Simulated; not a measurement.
# 1T-NiSeTe bilayer (AA) in a perpendicular field

Wanted: the out-of-plane response of the 1T-NiSeTe bilayer (AA). A positive field points along +c.

Calculated with an electronic-structure code; plane-wave DFT, r2SCAN-D4, built-in PAW, in the first sound run; inputs show where later runs differ.

### Step 1. The starting structure

The cell holds 6 atoms: 2 Te, 2 Ni and 2 Se. Cell: a = 3.665 Å, b = 3.665 Å, c = 46.802 Å, α = 90.0°, β = 90.0°, γ = 120.0°. Regions: layer 1: 1T-NiSeTe, 3 atoms (1 Te, 1 Ni and 1 Se); layer 2: 1T-NiSeTe, 3 atoms (1 Te, 1 Ni and 1 Se). Vacuum lies along c.

### Step 2. Relaxing the slab

The starting cell is a guess, so the in-plane lattice and the atoms are relaxed first, with the slab cut off from its images along the normal.

Contents of input.yaml:

```yaml
crystal:
  lattice:
    - [3.665, 0.0, 0.0]
    - [-1.8325, 3.1739831049, 0.0]
    - [0.0, 0.0, 46.8017683296]
  atoms:
    - { symbol: Te, position: [0.6666666667, 0.3333333333, 0.4155825879] }
    - { symbol: Ni, position: [0.0, 0.0, 0.4446668195] }
    - { symbol: Se, position: [0.3333333333, 0.6666666667, 0.4658132575] }
    - { symbol: Te, position: [0.6666666667, 0.3333333333, 0.5341867425] }
    - { symbol: Ni, position: [0.0, 0.0, 0.5632709741] }
    - { symbol: Se, position: [0.3333333333, 0.6666666667, 0.5844174121] }
  periodic: [true, true, false]
kpoints:
  mp_grid: { grid: [12, 12, 1] }
hamiltonian:
  xc: r2scan
  dispersion: d4
scf:
  occupations: { method: fermi_dirac, width: 0.05 }
  convergence: { dr2_threshold: 1.0e-09 }
relax:
  f_tol: 0.004
  max_steps: 90
  cell: {}
output:
  write_potential: true
  write_density: true
  volumetric_format: npy
```

Started as:

```
> dft run input.yaml --threads 4 --pin off --max-ram 12288MiB --backend cpu --events-out ev --progress --plain --runs-dir out
```

Numbers of over 12 decimals in the logs are rounded to 6 here.

Output:

```text
Warning: relax.cell: scf.convergence.dr2_threshold = 1e-9 eV is looser than the 1.87223079936e-10 eV advised for a relaxation that steers and ends on the stress (1e-10 eV for each atom of the cell: 6, times the square of relax.cell.stress_2d_tol = 0.05 N/m over 17.9 Å (the atoms' height at the walk's start and 5 Å past either face), 2.793e-2 GPa, over a crystal's default 0.05). What an SCF threshold leaves in a stress goes as its square root, and in the free energy as the threshold itself, and one threshold admits the most on a small cell: [figures from the program's tests cut] Set scf.convergence.dr2_threshold to 1.87223079936e-10 eV or tighter. [rest of the remark cut]
Engine: dft, x86_64-unknown-linux-gnu
Pseudopotentials: kind: paw
Pseudopotential: Te, paw, valence charge 16, recommended cutoff 500 eV (meta_gga), Te.paw
Pseudopotential: Ni, paw, valence charge 18, recommended cutoff 500 eV (meta_gga), Ni.paw
Pseudopotential: Se, paw, valence charge 16, recommended cutoff 500 eV (meta_gga), Se.paw
Functional definition: r2SCAN
  parameter k0 = 0.174
  parameter k1 = 0.065
  parameter a1 = 4.9479
  exchange = r2scan_x(k0 = k0, k1 = k1, a1 = a1)
  correlation = r2scan_c
Crystal: 6 atoms, lattice volume = 544.429 Å³
Basis set: ecut = 500 eV, 13935 PW (Γ), exchange–correlation on 108×108×1440 points (64 copies of the dense FFT grid, shifted against one another)
Bands: 60, of which v1, the nominal top of the filled ones, is band 50 counted from 1 (49 counted from 0)
Symmetry: 6 space group operations
Space group: P3m1 (ITA 156), of the structure as read, at distance tolerance 8.2e-5 Å
k-points: 19 of 144 (time reversal used)
Non-local potential: Te, projectors of the file, l = 0: 2, l = 1: 2, l = 2: 2, l = 3: 2
Non-local potential: Ni, projectors of the file, l = 0: 3, l = 1: 2, l = 2: 3, l = 3: 1
Non-local potential: Se, projectors of the file, l = 0: 2, l = 1: 2, l = 2: 3, l = 3: 1
PAW form: soft (Blöchl's): semilocal exchange-correlation on the pseudo side does not see the compensation charge
PAW frozen core: Te, regenerated for the run's functional (the file was generated under x = pbe(κ = 0.804, μ = 0.219515), c = pbe(β = 0.066725))
PAW frozen core: Ni, regenerated for the run's functional (the file was generated under x = pbe(κ = 0.804, μ = 0.219515), c = pbe(β = 0.066725))
PAW frozen core: Se, regenerated for the run's functional (the file was generated under x = pbe(κ = 0.804, μ = 0.219515), c = pbe(β = 0.066725))
PAW one-centre angular grid: Te, 590 points (default); XC on 160 Gauss nodes
PAW one-centre angular grid: Ni, 590 points (default); XC on 160 Gauss nodes
PAW one-centre angular grid: Se, 590 points (default); XC on 160 Gauss nodes
Initial density: superposition of atomic densities (neutral atoms: chi_scale 0, normalization atom), corrected by the library's trained network
Initial wavefunctions: pseudopotential atomic-orbital guess
Functional: x = r2scan, c = r2scan; τ floored in thin density (d = 2e-4 eV/Å³)
SCF iter   1: F=—  HF=-36638.112590 eV  |F-HF|=—  |Δ(HF+E_count)|=         —  Δρ=5.72e-3  dr2=2.99e-1  dr2_τ=9.95e-2  ethr=1.77e-3  ⟨swp⟩=16.3  Hψ=7030  notcnv=0  defer=15
preconditioner: auto → LDOS  [metal: Δε(μ)=0.051 eV  Ē_g=9.128 eV  σ=0.050 eV  W_gap=0.25  n_scr=84 (ndim 8)  ℏωp=10.6 eV  f_vac=0.752  D(μ)=2.17/eV (n_scr^D=12)  β→1.0]
SCF iter   2: F=—  HF=-36638.280613 eV  |F-HF|=—  |Δ(HF+E_count)|=   1.68e-1  Δρ=3.47e-3  dr2=9.59e-2  dr2_τ=1.03e-3  ethr=2.99e-4  ⟨swp⟩=5.1  Hψ=2858  notcnv=0  defer=37
SCF iter   3: F=—  HF=-36638.275340 eV  |F-HF|=—  |Δ(HF+E_count)|=   5.27e-3  Δρ=2.58e-3  dr2=2.63e-2  dr2_τ=9.81e-5  ethr=9.59e-5  ⟨swp⟩=3.4  Hψ=2274  notcnv=0  defer=37
SCF iter   4: F=—  HF=-36638.273160 eV  |F-HF|=—  |Δ(HF+E_count)|=   2.18e-3  Δρ=4.69e-4  dr2=1.77e-3  dr2_τ=2.78e-5  ethr=2.63e-5  ⟨swp⟩=2.7  Hψ=1791  notcnv=0  defer=37
SCF iter   5: F=—  HF=-36638.273099 eV  |F-HF|=—  |Δ(HF+E_count)|=   6.06e-5  Δρ=7.04e-5  dr2=3.53e-5  dr2_τ=3.38e-6  ethr=1.77e-6  ⟨swp⟩=3.1  Hψ=2124  notcnv=0  defer=37
SCF iter   6: F=—  HF=-36638.273124 eV  |F-HF|=—  |Δ(HF+E_count)|=   2.55e-5  Δρ=6.67e-5  dr2=2.54e-5  dr2_τ=3.11e-7  ethr=3.53e-8  ⟨swp⟩=3.5  Hψ=2641  notcnv=0  defer=37
SCF iter   7: F=—  HF=-36638.273133 eV  |F-HF|=—  |Δ(HF+E_count)|=   8.39e-6  Δρ=1.81e-5  dr2=2.30e-6  dr2_τ=6.27e-8  ethr=2.54e-8  ⟨swp⟩=2.5  Hψ=1569  notcnv=0  defer=37
SCF iter   8: F=—  HF=-36638.273157 eV  |F-HF|=—  |Δ(HF+E_count)|=   2.39e-5  Δρ=1.57e-5  dr2=1.10e-6  dr2_τ=8.02e-9  ethr=2.30e-9  ⟨swp⟩=3.0  Hψ=2434  notcnv=0  defer=37
SCF iter   9: F=—  HF=-36638.273157 eV  |F-HF|=—  |Δ(HF+E_count)|=   2.26e-7  Δρ=2.68e-6  dr2=4.13e-8  dr2_τ=5.98e-10  ethr=1.10e-9  ⟨swp⟩=2.9  Hψ=1681  notcnv=0  defer=37
SCF iter  10: F=—  HF=-36638.273157 eV  |F-HF|=—  |Δ(HF+E_count)|=   2.24e-8  Δρ=8.42e-7  dr2=9.02e-9  dr2_τ=1.18e-10  ethr=4.13e-11  ⟨swp⟩=3.4  Hψ=1975  notcnv=0  defer=37
SCF iter  11: F=—  HF=-36638.273157 eV  |F-HF|=—  |Δ(HF+E_count)|=   8.16e-9  Δρ=1.11e-6  dr2=5.64e-9  dr2_τ=2.25e-11  ethr=9.02e-12  ⟨swp⟩=3.3  Hψ=2244  notcnv=0  defer=37
SCF iter  12: F=-36638.273157 eV  HF=-36638.273157 eV  |F-HF|=8.22e-10  |Δ(HF+E_count)|=  5.09e-11  Δρ=3.93e-7  dr2=6.48e-10  dr2_τ=5.15e-12  ethr=1.00e-12  ⟨swp⟩=10.2  Hψ=8562  notcnv=0
SCF 1 converged in 12 iterations: F = -36638.273157 eV  dr2 = 6.48e-10
  greatest PAW one-centre occupation: 1.001 electrons in one spin orbital (limit 2), on the Ni atom at site 1 (counted from 0), in its partial waves of l = 1
relax step   1: F+E_penalty+E_count = -36638.27315694 eV  Δ(F+E_penalty+E_count) = +0.000e0 eV  max|allowed force component| = 1.852e0 eV/Å  Δτ_max = 0.0000 Å  P = +4.357 N/m  Ω = 544.429 Å³  fix = [c, alpha, beta]  reactions: c +0.000 N/m  (12 SCF iters, accepted)
Crystal: 6 atoms, lattice volume = 536.940 Å³
Basis set: ecut = 500 eV, 13791 PW (Γ), exchange–correlation on 108×108×1440 points (64 copies of the dense FFT grid, shifted against one another)
Initial density: handed on by an earlier stage of this run
Initial wavefunctions: those handed on with the density
iter 1 solved again at ethr=1.15e-4 eV; its pass at ethr=3.10e-3 eV (dr2=1.15e-1 eV) is discarded
SCF iter   1: F=—  HF=-36638.230210 eV  |F-HF|=—  |Δ(HF+E_count)|=         —  Δρ=6.89e-3  dr2=1.14e-1  dr2_τ=6.02e-1  ethr=1.15e-4  ⟨swp⟩=4.5  Hψ=7241  notcnv=0
preconditioner: auto → LDOS  [metal: Δε(μ)=0.028 eV  Ē_g=8.819 eV  σ=0.050 eV  W_gap=0.14  n_scr=72 (ndim 8)  ℏωp=10.6 eV  f_vac=0.748  D(μ)=3.40/eV (n_scr^D=14)  β→1.0]
[...]
relax step   6: F+E_penalty+E_count = -36638.66319142 eV  Δ(F+E_penalty+E_count) = +2.996e-6 eV  max|allowed force component| = 3.906e-4 eV/Å  Δτ_max = 0.0014 Å  P = +0.003 N/m  Ω = 544.389 Å³  energy of the carried Pulay correction = +3.103e-6 eV  fix = [c, alpha, beta]  reactions: c +0.000 N/m  (7 SCF iters, accepted)
Initial wavefunctions: pseudopotential atomic-orbital guess (no wavefunctions were taken with the density)
iter 1 solved again at ethr=6.91e-7 eV; its pass at ethr=3.10e-3 eV (dr2=6.91e-4 eV) is discarded
SCF iter   1: F=—  HF=-36638.663157 eV  |F-HF|=—  |Δ(HF+E_count)|=         —  Δρ=3.69e-6  dr2=3.41e-8  dr2_τ=9.04e-9  ethr=6.91e-7  ⟨swp⟩=6.2  Hψ=11426  notcnv=0
eigensolver tolerance schedule: the retry pair's looser diagonalisation over-reported the residual by 20294.32 of it (diagonalisation noise at an unbounded share of the residual, at the tolerance the schedule requests for it); recorded, not acted on — ethr = c·dr2/N_el stays at c = 1.0e-1
preconditioner: auto → LDOS  [metal: Δε(μ)=0.044 eV  Ē_g=8.954 eV  σ=0.050 eV  W_gap=0.21  n_scr=84 (ndim 8)  ℏωp=10.6 eV  f_vac=0.757  D(μ)=2.84/eV (n_scr^D=14)  β→1.0]
SCF iter   2: F=—  HF=-36638.663188 eV  |F-HF|=—  |Δ(HF+E_count)|=   3.12e-5  Δρ=9.74e-6  dr2=2.47e-7  dr2_τ=1.15e-8  ethr=3.41e-11  ⟨swp⟩=6.1  Hψ=4235  notcnv=0
SCF iter   3: F=—  HF=-36638.663188 eV  |F-HF|=—  |Δ(HF+E_count)|=   4.77e-8  Δρ=2.45e-6  dr2=1.73e-8  dr2_τ=4.41e-9  ethr=3.41e-11  ⟨swp⟩=2.8  Hψ=2238  notcnv=0
SCF iter   4: F=—  HF=-36638.663188 eV  |F-HF|=—  |Δ(HF+E_count)|=   3.24e-9  Δρ=1.79e-6  dr2=7.28e-9  dr2_τ=1.82e-9  ethr=1.73e-11  ⟨swp⟩=2.0  Hψ=1591  notcnv=0
SCF iter   5: F=—  HF=-36638.663188 eV  |F-HF|=—  |Δ(HF+E_count)|=  1.09e-10  Δρ=1.27e-6  dr2=3.56e-9  dr2_τ=7.89e-10  ethr=7.28e-12  ⟨swp⟩=2.0  Hψ=1641  notcnv=0
iter 6 met the thresholds in force, and the SCF goes on: an eigenvalue changes by 5.81 meV, over its tolerance of 1.11 meV (output.eigenvalues, Limitations)
SCF iter   6: F=-36638.663188 eV  HF=-36638.663188 eV  |F-HF|=4.29e-10  |Δ(HF+E_count)|=  9.39e-10  Δρ=4.81e-7  dr2=5.61e-10  dr2_τ=5.07e-11  ethr=1.00e-12  ⟨swp⟩=16.4  Hψ=9706  notcnv=0
iter 7 met the thresholds in force, and the SCF goes on: an eigenvalue changes by 5.37 meV, over its tolerance of 1.02 meV (output.eigenvalues, Limitations)
SCF iter   7: F=-36638.663188 eV  HF=-36638.663188 eV  |F-HF|=3.64e-10  |Δ(HF+E_count)|=  5.89e-10  Δρ=2.34e-7  dr2=1.20e-10  dr2_τ=2.30e-11  ethr=1.00e-12  ⟨swp⟩=8.6  Hψ=6683  notcnv=0
Mixer restart at iter 7: flushing history
SCF iter   8: F=-36638.663188 eV  HF=-36638.663188 eV  |F-HF|=3.83e-9  |Δ(HF+E_count)|=  7.86e-10  Δρ=9.92e-7  dr2=4.26e-9  dr2_τ=1.16e-11  ethr=1.00e-12  ⟨swp⟩=2.0  Hψ=2053  notcnv=0  κ⁻¹=1.0e0(r=1)
SCF iter   9: F=-36638.663188 eV  HF=-36638.663188 eV  |F-HF|=4.80e-9  |Δ(HF+E_count)|=  1.89e-10  Δρ=3.01e-7  dr2=4.57e-9  dr2_τ=4.61e-12  ethr=1.00e-12  ⟨swp⟩=2.0  Hψ=1436  notcnv=0  κ⁻¹=7.3e-2(r=2)
SCF iter  10: F=-36638.663188 eV  HF=-36638.663188 eV  |F-HF|=1.08e-8  |Δ(HF+E_count)|=  3.49e-10  Δρ=5.46e-7  dr2=9.91e-9  dr2_τ=1.18e-11  ethr=1.00e-12  ⟨swp⟩=2.5  Hψ=1347  notcnv=0  κ⁻¹=6.0e-3(r=3)
SCF iter  11: F=-36638.663188 eV  HF=-36638.663188 eV  |F-HF|=1.22e-9  |Δ(HF+E_count)|=  6.69e-10  Δρ=7.95e-8  dr2=1.30e-10  dr2_τ=3.40e-13  ethr=1.00e-12  ⟨swp⟩=11.7  Hψ=8473  notcnv=0
SCF 7 converged in 11 iterations: F = -36638.663188 eV  dr2 = 1.30e-10
relax step   7: F+E_penalty+E_count = -36638.66318773 eV  Δ(F+E_penalty+E_count) = +3.692e-6 eV  max|allowed force component| = 3.897e-4 eV/Å  Δτ_max = 0.0000 Å  P = +0.002 N/m  Ω = 544.389 Å³  fix = [c, alpha, beta]  reactions: c +0.000 N/m  stress off target by 2.45e-3 N/m on what of the cell is left free  SCF on the basis re-selected at this cell (its energy is not comparable with the rows above)  (11 SCF iters)
basis re-selected at this cell: Δ(F+E_penalty+E_count) = +3.692e-6 eV, ΔP = -0.000 N/m vs the last step (what re-selecting the basis moved, of the pressure what is left beyond the Pulay correction that the steps carried, after the strain that the cell walked since its last selection, with what the two solves' SCF thresholds leave and, on support functions, any second-order correction that the steps lacked; it is no m [...]
WARN: The output density's exchange-correlation potential varies sharply where the density is thin. Do not read a vacuum level from v_tot or v_xc, or from such a field of the output density. On a cell that repeats whose density bears no net charge and no dipole along the vacuum's axis use v_es (v_loc + v_h of the components); under efield.dipole_correction with no amplitude use v_es + v_field, which holds any externa [...]
SCF converged after 11 iterations
an eigenvalue changed by more than its tolerance at an iteration that met the thresholds in force, so the SCF went on 2 times, its first undamped step at iteration 7: the last check found none over its tolerance
Free energy (F): -36638.663188 eV
Harris-Foulkes:  -36638.663188 eV  (|F-HF|=1.22e-9)
Internal energy: -36638.640067 eV  (E = F + TS)
E sigma→0 (E₀):  -36638.651627 eV
Entropy (-TS):   -0.023120 eV (-3.853 meV/atom)
Fermi energy:    -4.934783 eV
--- Per-component energies (eV) ---
  E_band       = -3679.117452
  E_kinetic    = 1164.339989
  E_local      = -675431.498578  (includes V_loc(G=0)·N_el)
  E_nonlocal   = -527.595894
  E_hartree    = 336619.427575
  E_xc         = -584.351451
  E_vxc        = -668.817584  (∫ρ·V_xc dr)
  E_paw        = -16514.597332  (= ΣΔE_a)
  E_vpaw       = -1495.890666  (= ΣTr[D̂ρ^β])
  E_aug_tail   = -0.000038  (compensation charges beyond the density's cutoff)
  E_vtau       = 41.494658  (kinetic-family band-sum trace: ∫τ·v_τ [+ j·A + Jᵃ·Aᵃ] dr)
  E_ewald      = 318639.982902
  E_disp       = -0.787274  (pairwise vdW)
  E_core_change = -3.559967  (= ΣΔE_core)
  E_smearing   = -0.023120  (= −TS)
  E_closure    = 0.000000  (closes the sum)
  Σ components = -36638.663188   (vs F -36638.663188, Δ=0.00e0)
--- Forces (eV/Å), atoms counted from 1 ---
  atom   1  Te    -0.00000000    -0.00000000     0.00034440
  atom   2  Ni     0.00000000     0.00000000    -0.00003004
  atom   3  Se    -0.00000000    -0.00000000     0.00005700
  atom   4  Te     0.00000000    -0.00000000    -0.00039006
  atom   5  Ni     0.00000000     0.00000000     0.00028884
  atom   6  Se    -0.00000000     0.00000000    -0.00027214
  max |Σ_I F_I| component: 2.00e-6 eV/Å
--- 2D stress c σ (N/m, compression-positive) ---
        0.002445      -0.000000      -0.000000
       -0.000000       0.002445      -0.000000
       -0.000000      -0.000000       0.000000
  P = ½ c Tr σ = 0.0024 N/m
--- Band table (eV; the first three rows and the last of 19) ---
  k-point 0: bands = [... 46 lower, -5.1501, -4.8465, -4.8465, -4.1173, -3.3556, -3.3556, -3.0781, -3.0781, ... 6 higher]
  k-point 1: bands = [... 46 lower, -5.3097, -5.2741, -4.9863, -4.0841, -3.7182, -3.4675, -3.4197, -3.0896, ... 6 higher]
  k-point 2: bands = [... 46 lower, -5.7063, -5.5638, -5.3681, -4.9228, -4.2981, -3.6349, -3.5648, -3.1096, ... 6 higher]
  k-point 18: bands = [... 46 lower, -7.0166, -6.8891, -6.8124, -6.6423, -5.2546, -4.5085, -4.0244, -3.3489, ... 6 higher]
  the weakly bound empty levels are not read free of the cell's end (no_gap_told)
--- Relaxed structure (6 steps of the walk, 6 accepted, 1 SCFs on fresh bases) ---
  F+E_penalty+E_count = -36638.66318773 eV   max|allowed force component| = 3.897e-4 eV/Å   (the final SCF, on the basis selected at the relaxed cell)
  cell:  # Å, volume = 544.3892 Å³
    - [3.664868, 0, 0]
    - [-1.832434, 3.173868, 0]
    - [0, 0, 46.8017683296]
  atoms:
    - { symbol: Te, position: [0.666667, 0.333333, 0.417880] }
    - { symbol: Ni, position: [1.6456338699727088e-18, 0, 0.448149] }
    - { symbol: Se, position: [0.333333, 0.666667, 0.473227] }
    - { symbol: Te, position: [0.666667, 0.333333, 0.528673] }
    - { symbol: Ni, position: [-2.77884108758295e-18, 0, 0.557391] }
    - { symbol: Se, position: [0.333333, 0.666667, 0.582618] }
```

Elapsed: 3.4 min, on 4 threads of Intel Xeon Platinum 8488C (Sapphire Rapids), shared host; peak memory 2.3 GiB.

This run has no spin polarisation, although Ni can carry a moment.

Relaxation path:

| step | energy less that of the first step (eV) | largest force component (eV/Å) | volume (Å³) |
| --- | --- | --- | --- |
| 1 | 0.0000 | 1.8519 | 544.43 |
| 2 | -0.3358 | 0.5720 | 536.94 |
| 3 | -0.3759 | 0.3553 | 538.58 |
| 4 | -0.3882 | 0.1615 | 542.80 |
| 5 | -0.3900 | 0.0057 | 544.28 |
| 6 | -0.3900 | 0.0004 | 544.39 |
| 7* | -0.3900 | 0.0004 | 544.39 |

Relaxation steps marked * repeat the geometry before them on a plane-wave basis chosen anew for their cell, so energy and pressure can jump there.

The run keeps the 6 symmetry operations that it works with, so distortions that break them were not tested.

```csv
cell as run,before,after,change
a (Å),3.665,3.665,-0.0 %
b (Å),3.665,3.665,-0.0 %
```

The atoms that moved most (Å, along periodic axes as changes of fractional coordinates times the final cell, across vacuum about the mean position):

```
atom     dx     dy      dz  length
 Se3  0.000  0.000   0.347   0.347
 Ni5  0.000  0.000  -0.275   0.275
 Te4  0.000  0.000  -0.258   0.258
 Ni2  0.000  0.000   0.163   0.163
 Te1  0.000  0.000   0.108   0.108
 Se6  0.000  0.000  -0.084   0.084
```

The relaxed structure:

```xyz
6
Lattice="3.6649 0.0000 0.0000 -1.8324 3.1739 0.0000 0.0000 0.0000 46.8018" Properties=species:S:1:pos:R:3
Te    1.8324    1.0580   19.5575
Ni    0.0000    0.0000   20.9742
Se    0.0000    2.1159   22.1479
Te    1.8324    1.0580   24.7428
Ni    0.0000    0.0000   26.0869
Se    0.0000    2.1159   27.2676
```

Numbers from this step:

* energy at zero smearing: -36638.6516 eV

The lattice constant a goes from 3.665 to 3.665 Å.

(Continued in part 2 of 4.)

[Logs are printed without paths, hosts, clocks, repeated set-up lines and the standing remarks that a program may print on its own settings, such as how far it seeks lower states.]

[Hosts, paths, dates, database ids (printed as entryN), source tags and the programs' standing remarks are cut or masked in the printed files.]

[Maps of the electrostatic potential energy from the program leave out the sawtooth potential of an applied field or a dipole correction, so their vacuum need not be flat; planar profiles and work functions include it.]
